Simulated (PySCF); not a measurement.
Gas-phase reaction: TaCl5 + O → TaOCl3 + Cl2

Energies from PySCF (xtb for GFN2), thermal terms from the rigid-rotor harmonic-oscillator model, ideal gas at 1 bar. † marks an energy on the PBE0/def2-TZVP geometry and frequencies; other levels use their own. Open shells (unrestricted): O (multiplicity 3); the rest are closed-shell singlets. GFN2 has no spin-polarisation term. Spin-orbit splitting is ignored; it lowers the true energy and changes the entropy of O. Ta: scalar-relativistic def2 core potential, no spin-orbit coupling.

PBE0/def2-QZVP† gives ΔH°(298 K) = -245 kJ.

Question: What do PBE0/def2-TZVP, GFN2-xTB, HF/def2-TZVP† give?

Answer: PBE0/def2-TZVP: -242 kJ; GFN2-xTB: -449 kJ; HF/def2-TZVP†: -27 kJ. For scale, ΔH°(298 K) is -245 kJ at this level, -248 kJ at ωB97M-V/def2-TZVP†, and runs from -449 to -27 kJ over the 17 levels computed.
